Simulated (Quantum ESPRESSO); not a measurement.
Input and output of a self-consistent single point for Bi2Te3 (R3m, 5 atoms in the cell) (Quantum ESPRESSO).

Method of the run: PBE, PSlibrary ultrasoft (PBE) pseudopotentials (plane waves; Quantum ESPRESSO).

```yaml
crystal:
  lattice:
    - [10.29289, -2.20095, 0.00000]
    - [10.29289, 2.20095, 0.00000]
    - [9.82226, 0.00000, 3.78299]
  atoms:
    - { symbol: Bi, position: [0.40163, 0.40163, 0.40163] }
    - { symbol: Bi, position: [0.60000, 0.60000, 0.60000] }
    - { symbol: Te, position: [0.00000, 0.00000, 0.00000] }
    - { symbol: Te, position: [0.21000, 0.21000, 0.21000] }
    - { symbol: Te, position: [0.79000, 0.79000, 0.79000] }
```

Reference input (self-consistent single point, DFT, PBE, plane waves, GBRV 1.5 ultrasoft (PBE) pseudopotentials): ecutwfc = 40 Ry; ecutrho = 200 Ry; occupations = smearing; smearing = fermi-dirac; degauss = 0.000734986 Ry; potentials = {Bi: bi_pbe_v1.uspp.F.UPF, Te: te_pbe_v1.uspp.F.UPF}; K_POINTS = automatic 3 3 3 0 0 0; conv_thr = 1e-11 Ry. This run's input differs from it in these lines:

```diff
@@ -12,4 +12,4 @@
     ntyp = 2,
-    ecutwfc = 40,
-    ecutrho = 200,
+    ecutwfc = 42,
+    ecutrho = 420,
     occupations = 'smearing',
@@ -22,4 +22,4 @@
 ATOMIC_SPECIES
-Bi   208.9804  bi_pbe_v1.uspp.F.UPF
-Te   127.6000  te_pbe_v1.uspp.F.UPF
+Bi   208.9804  Bi.pbe-dn-rrkjus_psl.1.0.0.UPF
+Te   127.6000  Te.pbe-n-rrkjus_psl.1.0.0.UPF
 ATOMIC_POSITIONS {angstrom}
```

Log, with long lists cut:

```
     Self-consistent Calculation

     iteration #  1     ecut=    42.00 Ry     beta= 0.70

     Threshold (ethr) on eigenvalues was too large:
     Diagonalizing with lowered threshold

     total energy              =    -395.93961632 Ry
     estimated scf accuracy    <       0.10611288 Ry

     iteration #  2     ecut=    42.00 Ry     beta= 0.70

     total energy              =    -395.89002760 Ry
     estimated scf accuracy    <       0.48424035 Ry

     iteration #  3     ecut=    42.00 Ry     beta= 0.70

     total energy              =    -395.95861326 Ry
     estimated scf accuracy    <       0.26883736 Ry

   [... 9 blocks of this kind left out ...]

     iteration # 13     ecut=    42.00 Ry     beta= 0.70

     total energy              =    -395.98815577 Ry
     estimated scf accuracy    <          2.4E-10 Ry

     iteration # 14     ecut=    42.00 Ry     beta= 0.70
     End of self-consistent calculation

     the Fermi energy is     7.6519 ev

!    total energy              =    -395.98815577 Ry
     estimated scf accuracy    <          2.6E-12 Ry
     smearing contrib. (-TS)   =      -0.00000000 Ry
     internal energy E=F+TS    =    -395.98815577 Ry

     convergence has been achieved in  14 iterations

     Forces acting on atoms (cartesian axes, Ry/au):

     atom    1 type  1   force =    -0.01234480    0.00000000   -0.00153609
     atom    2 type  1   force =     0.00444895    0.00000000    0.00055361
     atom    3 type  2   force =     0.00152012    0.00000000    0.00018948
     atom    4 type  2   force =     0.00304492    0.00000000    0.00037874
     atom    5 type  2   force =     0.00333081    0.00000000    0.00041425

     Total force =     0.014067     Total SCF correction =     0.000003

          total   stress  (Ry/bohr**3)                   (kbar)     P=        5.33
  -0.00001393   0.00000000  -0.00000944           -2.05        0.00       -1.39
   0.00000000   0.00006194   0.00000000            0.00        9.11        0.00
  -0.00000944   0.00000000   0.00006077           -1.39        0.00        8.94

   JOB DONE.
```

The run converged in 14 iterations. Against the reference run the pressure goes from 1.33 to 0.53 GPa, the largest force hardly changes (0.319 to 0.320 eV/Å) and the gap on the mesh hardly changes (0.301 to 0.299 eV).

The starting cell has typed, rounded lattice constants, without a prior relaxation at this level. Its lattice was rescaled by up to half a per cent. One atom was moved a little off its site on purpose. Spin-orbit coupling is off.

Cost on one core of a shared machine: roughly 8 min.
